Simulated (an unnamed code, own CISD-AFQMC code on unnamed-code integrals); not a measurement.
CHGeN, SMILES `[C-]#[N+][GeH]` (lower singlet) (charge 0, multiplicity 1). This singlet lies 1.58 eV below the relaxed triplet at the level frozen-core CCSD(T)/cc-pVTZ // PBE0-D3(BJ)/def2-TZVP (unnamed code).

Cartesian coordinates (Å):
SMILES: [C-]#[N+][GeH]
```xyz
4

C      1.8548    -0.1413     0.3950
N      0.7433     0.0382     0.0561
Ge    -0.8896     0.5624    -0.7034
H     -1.7084    -0.4593     0.2054
```
Charge 0, spin multiplicity 1.

Frozen-core energies in cc-pVDZ from the unnamed code at a geometry from PBE0-D3(BJ)/def2-TZVP; the HF reference has <S^2> = 0.00 (restricted, and unstable towards unrestricted orbitals) and the T1 diagnostic is 0.014.

```csv
level,energy (Ha)
HF,-2168.19829
MP2,-2168.55157
CCSD,-2168.57822
CCSD(T),-2168.59417
```

Q: Estimate the energies of CCSDT, phaseless AFQMC, CISD trial (own CISD-AFQMC code on the unnamed code integrals; ±0.40 mHa) and CCSDT(Q), and give each level's difference from CCSDT(Q).

A: 
| level | energy (Ha) | difference from CCSDT(Q) (mHa) |
|---|---|---|
| MP2 | -2168.55157 | 44.57 |
| CCSD | -2168.57822 | 17.93 |
| CCSD(T) | -2168.59417 | 1.97 |
| CCSDT | -2168.59483 | 1.32 |
| phaseless AFQMC, CISD trial (own CISD-AFQMC code on the unnamed code integrals; ±0.40 mHa) | -2168.59549 | 0.65 |
| CCSDT(Q) | -2168.59614 | 0.00 |
